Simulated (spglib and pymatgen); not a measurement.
Space group Pm-3m (No. 221); a = b = c = 5.020 Å, α = β = γ = 90.00°

```csv
atom,site,symmetry,x,y,z
Nd,3c,4/mm.m,0.0000,0.5000,0.5000
Pb,1a,m-3m,0.0000,0.0000,0.0000
N,1b,m-3m,0.5000,0.5000,0.5000
```

**Question.** Compute the powder pattern for Fe Kα radiation (λ = 1.93735 Å).

**Answer.** Simulated powder pattern, Fe Kα, λ = 1.93735 Å (kinematic, ideal powder, no thermal factors, no anomalous dispersion; the 30 strongest lines at most, above 1 %, up to 2θ = 90°):

| 2θ (°) | I/Imax (%) | hkl |
|---|---|---|
| 22.25 | 1.4 | (100) |
| 31.67 | 3.7 | (110) |
| 39.05 | 100 | (111) |
| 45.40 | 55 | (200) |
| 56.41 | 1.6 | (211) |
| 66.16 | 37 | (220) |
| 79.58 | 43 | (311) |
| 83.89 | 14 | (222) |

Coordinates from mp-1094101 of the Materials Project (computed, not measured). Worked out with spglib and pymatgen to 0.01 Å.
